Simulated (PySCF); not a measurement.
B(H)(Br)(Et), SMILES CCBBr, PBE0/def2-SVP optimised geometry. Atoms within 1.6 Å of the plane z = 0.0 Å (x, y, z in Å): B1 (0.33, 0.86, 0.00), H2 (1.53, 0.86, 0.00), Br3 (-0.49, 2.59, 0.00), C4 (-0.53, -0.43, -0.07), C5 (0.12, -1.70, 0.47), H6 (-0.72, -0.55, -1.16), H7 (-1.53, -0.27, 0.37), H8 (0.28, -1.64, 1.56), H9 (1.11, -1.88, 0.01), H10 (-0.50, -2.59, 0.28).

Level of theory: PySCF with PBE0/def2-TZVP. Cells within 0.4 Å of a nucleus heavier than hydrogen are left out (blank, or x).

Map of the Laplacian of the electron density (e/bohr⁵), clipped to [-1.50, 1.50] on the plane z = 0.0 Å:

```
|555555555555555555555555555|
|555555555555555555555555555|
|555555555555555555555555555|
|555555555555555555555555555|
|555555555555555555555555555|
|555555555559985555555555555|
|55555555559xx94555555555555|
|55555555556xx95555555555555|
|555555555557945555555555555|
|555555555555444555555555555|
|55555555555559x443555555555|
|5555555555555xx720555555555|
|555555555555436445555555555|
|555555555544235555555555555|
|55555555542xx45555555555555|
|555555555557x45555555555555|
|555555555555445555555555555|
|555555555555544445555555555|
|555555555555544205555555555|
|555555555555455555555555555|
|555555555555455555555555555|
|555555555555555555555555555|
|555555555555555555555555555|
|555555555555555555555555555|
|555555555555555555555555555|
|555555555555555555555555555|
|555555555555555555555555555|
```
Scale: ten equal steps from -1.50 (start of '0') to 1.50 (end of '9'), in the order '0123456789'; x runs from -5.00 to 5.00, y from -5.00 (bottom) to 5.00 (top).
